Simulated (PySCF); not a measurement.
Gas-phase reaction: 2 TiCl₃NH₂ + 6 NH₂ → 2 Ti(NH₂)₄ + 3 Cl₂

Energies from PySCF, thermal terms from the rigid-rotor harmonic-oscillator model, ideal gas at 1 bar. † marks an energy on the PBE0/def2-TZVP geometry and frequencies; other levels use their own. MP2 and CCSD(T) freeze the core. Open shells (unrestricted): NH₂ (multiplicity 2); the rest are closed-shell singlets. B3LYP is the form with VWN-RPA correlation. TiCl₃NH₂, Ti(NH₂)₄: computed as isolated molecules; such fragments, hydroxides, amides, oligomers or adducts are transient or little studied in the gas. MP2 isn't extrapolated to the basis-set limit; its ΔH°(298 K) is -201.8 kJ in def2-SVP and -330.8 kJ in def2-TZVPP. CCSD(T) isn't extrapolated to the basis-set limit. The harmonic model lacks anharmonicity and excited electronic states, which grow with temperature; levels with a mode under 35 cm⁻¹ are left out. Soft modes under 120 cm⁻¹ make the harmonic entropy rough for TiCl₃NH₂. Warning, large T1 diagnostic: Ti(NH₂)₄, TiCl₃NH₂ (CCSD(T)/def2-SVP†).

```
level               ΔE electronic, kJ  ΔH°(298 K), kJ  ΔS°(298 K), J/K  ΔG°(1200 K), kJ
------------------  -----------------  --------------  ---------------  ---------------
B3LYP/def2-TZVP†                 -339            -283             -505              301
BLYP/def2-TZVP†                  -362            -305             -505              278
CCSD(T)/def2-SVP†                -226            -170             -505              414
M06-2X/def2-TZVP†                -452            -396             -505              188
MP2/def2-SVP†                    -259            -202             -505              382
MP2/def2-TZVPP†                  -387            -331             -505              253
PBE/def2-TZVP†                   -434            -377             -505              207
PBE0/def2-TZVP                   -360            -303             -505              281
LDA/def2-TZVP†                   -738            -681             -505              -97
ωB97M-V/def2-TZVP†               -422            -365             -505              219
ωB97X-V/def2-TZVP†               -398            -341             -505              243
```
ΔH° is lowest at LDA/def2-TZVP† and highest at CCSD(T)/def2-SVP†. No reference value is set beside these.
